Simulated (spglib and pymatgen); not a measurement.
An unreduced description of a crystal follows.

```yaml
crystal:
  lattice:
    - [0.27397, 0.91284, -8.77736]
    - [7.62329, -4.13403, -1.65698]
    - [-3.51367, -2.11683, 6.69706]
  atoms:
    - { symbol: Ce, position: [0.77554, 0.08930, 0.99215] }
    - { symbol: Ce, position: [0.21542, 0.02918, 0.99215] }
    - { symbol: Ce, position: [0.27554, 0.58930, 0.99215] }
    - { symbol: Ce, position: [0.71542, 0.52918, 0.99215] }
    - { symbol: Fe, position: [0.87048, 0.18424, 0.49215] }
    - { symbol: Fe, position: [0.62048, 0.43424, 0.49215] }
    - { symbol: Fe, position: [0.12048, 0.93424, 0.49215] }
    - { symbol: Fe, position: [0.37048, 0.68424, 0.49215] }
    - { symbol: Si, position: [0.45526, 0.26902, 0.99215] }
    - { symbol: Si, position: [0.03570, 0.34946, 0.99215] }
    - { symbol: Si, position: [0.53570, 0.84946, 0.99215] }
    - { symbol: Si, position: [0.95526, 0.76902, 0.99215] }
```

### Question
Find the space group, the conventional cell and the occupied Wyckoff positions.

### Answer
Tetragonal, point group 4/mmm, Pearson symbol tP6; the primitive cell holds 6 atoms. Sites, in one of the equivalent choices of origin:

Space group P4/nmm, origin choice 1 (No. 129); a = 4.034 Å, b = 4.034 Å, c = 6.738 Å, α = 90.00°, β = 90.00°, γ = 90.00°

```json
[
 {"atom": "Ce", "site": "2c", "symmetry": "4mm", "x": "0.0000", "y": "0.5000", "z": "0.3101"},
 {"atom": "Fe", "site": "2a", "symmetry": "-4m2", "x": "0.0000", "y": "0.0000", "z": "0.0000"},
 {"atom": "Si", "site": "2c", "symmetry": "4mm", "x": "0.5000", "y": "0.0000", "z": "0.1696"}
]
```

Coordinates from mp-20245 of the Materials Project (computed, not measured). (spglib and pymatgen; tolerance 0.01 Å.)
